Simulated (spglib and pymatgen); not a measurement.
## CsI$_{4}$ in P2₁/c

Space group P2₁/c (No. 14); a = 10.369 Å, b = 9.056 Å, c = 11.441 Å, α = γ = 90.00°, β = 113.90°

```csv
atom,site,symmetry,x,y,z
Cs,4e,1,0.2738,0.1256,0.1912
I,4e,1,0.3297,0.5239,0.0461
I,4e,1,0.4525,0.8565,0.0082
I,4e,1,0.1219,0.7079,0.1077
I,4e,1,0.0585,0.3978,0.3233
```

### Question
List all atoms of the conventional cell.

### Answer
20 atoms, in fractional coordinates:

```tsv
atom	x	y	z
Cs	0.2738	0.1256	0.1912
Cs	0.2738	0.3744	0.6912
Cs	0.7262	0.6256	0.3088
Cs	0.7262	0.8744	0.8088
I	0.3297	0.5239	0.0461
I	0.3297	0.9761	0.5461
I	0.6703	0.0239	0.4539
I	0.6703	0.4761	0.9539
I	0.4525	0.6435	0.5082
I	0.4525	0.8565	0.0082
I	0.5475	0.1435	0.9918
I	0.5475	0.3565	0.4918
I	0.1219	0.7079	0.1077
I	0.1219	0.7921	0.6077
I	0.8781	0.2079	0.3923
I	0.8781	0.2921	0.8923
I	0.0585	0.1022	0.8233
I	0.0585	0.3978	0.3233
I	0.9415	0.6022	0.6767
I	0.9415	0.8978	0.1767
```

Coordinates from mp-571011 of the Materials Project (computed, not measured). Worked out with spglib and pymatgen to 0.01 Å.
